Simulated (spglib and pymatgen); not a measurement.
Re₃P₄ in C2/m

Space group C2/m (No. 12); a = 12.193 Å, b = 3.033 Å, c = 6.043 Å, α = γ = 90.00°, β = 113.86°

```csv
atom,site,symmetry,x,y,z
Re,4i,m,0.2640,0.0000,0.3187
Re,2a,2/m,0.0000,0.0000,0.0000
P,4i,m,0.0859,0.0000,0.4362
P,4i,m,0.3512,0.0000,0.0234
```

Problem. Decompose the zone-centre vibrations into irreducible representations and say which are IR or Raman active.

Solution. Point group 2/m, 7 atoms in the primitive cell, 21 modes. Γ = 6Ag + 3Bg + 4Au + 8Bu. Acoustic: Au + 2Bu. IR active: 3Au + 6Bu. Raman active: 6Ag + 3Bg. Silent: none. (Labels as in phonopy's character tables, standard setting.)

Coordinates from mp-1474 of the Materials Project (computed, not measured). (spglib and pymatgen; tolerance 0.01 Å.)
